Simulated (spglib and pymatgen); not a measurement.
```
YPH4O6
1.0
    3.12459    -7.52405     0.00000
    3.12459     7.52405     0.00000
   -2.40406     0.00000     5.07119
Y H P O
2 8 2 12
Cartesian
  1.32154  -4.93638   3.80339
  2.52357   4.93638   1.26780
  0.86677   1.26224   1.29275
  2.97834  -1.26224   3.77844
  4.18037   1.26224   1.24285
 -0.33526  -1.26224   3.82834
  1.32481   0.03596   0.37004
  2.52029  -0.03596   4.70114
  3.72233   0.03596   2.16555
  0.12278  -0.03596   2.90564
  1.32154   2.52312   3.80339
  2.52357  -2.52312   1.26780
  2.28788   1.67516   4.67690
  1.55723  -1.67516   0.39428
  0.35520   1.67516   2.92988
  3.48991  -1.67516   2.14131
  2.27615   3.40749   2.95356
  1.56896  -3.40749   2.11763
  0.36693   3.40749   4.65322
  3.47818  -3.40749   0.41797
  1.13443   1.01153   0.36827
  2.71068  -1.01153   4.70292
  3.91271   1.01153   2.16732
 -0.06760  -1.01153   2.90386
```

**Question.** Compute the reciprocal basis b1, b2, b3 (a_i·b_j = 2π δ_ij).

**Answer.** rows in 1/Å:
```
 1.0054  -0.4175   0.4766
 1.0054   0.4175   0.4766
 0.0000   0.0000   1.2390
```

Zone volume 1.040 Å⁻³.

**Question.** Reduce the Γ-centred 8×8×10 Monkhorst–Pack mesh by symmetry and time reversal: how many points are left?

**Answer.** 186 of 640.

The structure is the DFT-relaxed one (GGA, GGA+U or r2SCAN) of Materials Project entry mp-1190484. By spglib and pymatgen, symprec 0.01 Å.
